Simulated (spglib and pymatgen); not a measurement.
Space group P-62m (No. 189); a = b = 6.5550 Å, c = 3.6924 Å, α = β = 90.00°, γ = 120.00°

```tsv
atom	site	symmetry	x	y	z
Hf	3g	m2m	0.5815	0.5815	0.5000
Si	2c	-6..	0.3333	0.6667	0.0000
Si	1b	-62m	0.0000	0.0000	0.5000
Os	3f	m2m	0.2475	0.2475	0.0000
```

**Question.** Decompose the zone-centre vibrations into irreducible representations and say which are IR or Raman active.

**Answer.** Point group -6m2, 9 atoms in the primitive cell, 27 modes. Γ = 2A1' + 2A2' + 7E' + A1'' + 4A2'' + 2E''. Acoustic: E' + A2''. IR active: 6E' + 3A2''. Raman active: 2A1' + 6E' + 2E''. Silent: 2A2' + A1''. (Labels as in phonopy's character tables, standard setting.)

Structure: Materials Project mp-1079323, relaxed with DFT. (spglib and pymatgen; tolerance 0.01 Å.)
